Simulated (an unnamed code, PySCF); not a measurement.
Species: C6H14, net charge 0, singlet state. 
Geometry from a B3LYP-D3(BJ)/def2-TZVP (unnamed code) optimisation:
SMILES: C(CC)(CC)C
```xyz
20

C      2.5388     0.0853    -0.5139
C      1.1010     0.4969    -0.8210
C      0.0332    -0.1998     0.0331
C      0.1805     0.1423     1.5166
C     -1.3673     0.1411    -0.4938
C     -2.5061    -0.6419     0.1547
H      2.8412     0.3744     0.4936
H      3.2360     0.5543    -1.2106
H      2.6624    -0.9974    -0.5997
H      0.9961     1.5813    -0.7011
H      0.8905     0.2870    -1.8741
H      0.1742    -1.2830    -0.0808
H      1.1646    -0.1313     1.8975
H     -0.5578    -0.3796     2.1258
H      0.0468     1.2165     1.6763
H     -1.3829    -0.0407    -1.5728
H     -1.5406     1.2156    -0.3649
H     -2.3419    -1.7188     0.0635
H     -2.6093    -0.4113     1.2159
H     -3.4600    -0.4109    -0.3231
```
Charge 0, spin multiplicity 1.

PBE beside other levels, property by property. Correlated levels leave the core frozen unless marked. UHF or UKS for open shells. No spin-orbit coupling. No relativistic terms. Basis-set limits of correlation are two-point, X^-3; Hartree-Fock from the larger set. [CCSD(T)-MP2]/basis is that difference in the basis named. Rows marked 298 K are enthalpies with B3LYP-D3(BJ) harmonic zero-point and thermal terms from PySCF. Enthalpies of formation rest on the atoms' values in the G2/97 table (older ones for B and Si), with no core term in the frozen-core levels. The coupled-cluster column (unnamed code) is a level with limits of its own: (a) RI-MP2/CBS(aug-cc-pVTZ,aug-cc-pVQZ)+[CCSD(T)-MP2]/aug-cc-pVTZ; (b) RI-MP2/CBS(cc-pVTZ,cc-pVQZ)+[CCSD(T)-MP2]/cc-pVTZ.

| property | PBE/def2-TZVPD (unnamed code) | r2SCAN/def2-TZVPD (unnamed code) | wB97X-V/def2-TZVPD (unnamed code) | CCSD(T)/cc-pVTZ (unnamed code) | coupled cluster | measured |
|---|---|---|---|---|---|---|
| C-H bond dissociation enthalpy, 298 K, to [CH2]CC(C)CC + H atom (kcal/mol) | 96.4 | 94.8 | 99.9 | 99.9 | 101.4 (b) | - |
| enthalpy of formation at 298 K by atomisation (kcal/mol) | -56.0 | -36.5 | -38.6 | -1.3 | -38.9 (a) | -41.1 |
| C-H bond dissociation enthalpy, 298 K, to [CH2]C(CC)CC + H atom (kcal/mol) | 96.8 | 95.3 | 100.5 | 100.2 | 101.8 (b) | - |

Measured values: CRC Handbook, as tabulated in the package chemicals; they hold spin-orbit effects, and any other conformers, which all levels lack, and core correlation, which the frozen-core levels lack. This is an older compilation, not checked against later work.

As the rows show:
- C-H bond dissociation enthalpy, 298 K, to [CH2]CC(C)CC + H atom: PBE lies 5.0 kcal/mol below coupled cluster.
- enthalpy of formation at 298 K by atomisation: PBE lies 14.9 kcal/mol below the measured value.
- C-H bond dissociation enthalpy, 298 K, to [CH2]C(CC)CC + H atom: PBE lies 5.0 kcal/mol below coupled cluster.
